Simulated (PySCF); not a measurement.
GeH3O4, SMILES [O][Ge]([OH])([OH])[OH] (connectivity only; charge and spin as stated), charge -1, multiplicity 1.

Coordinates come from a B3LYP-D3(BJ)/def2-SVPD optimisation. The multiplicity is an assumed one; no other spin state was optimised. The isomer is the one that the SMILES or the coordinates give; other isomers of the formula were not compared. One conformer was computed; it need not be the lowest.

Computed with B3LYP/def2-SVPD (PySCF).

The molecule is in vacuum.

```yaml
total_energy: -2379.43570 hartree
highest_occupied_level: -1.93 eV
lowest_empty_level: 3.30 eV
orbital_gap: 5.24 eV
dipole_moment_about_the_centre_of_nuclear_charge: 0.485 e·Å
mean_static_polarisability: 58.2 bohr³ (8.63 Å³)
polarisability_principal_values: 55.6, 58.5, 60.6 bohr³
```
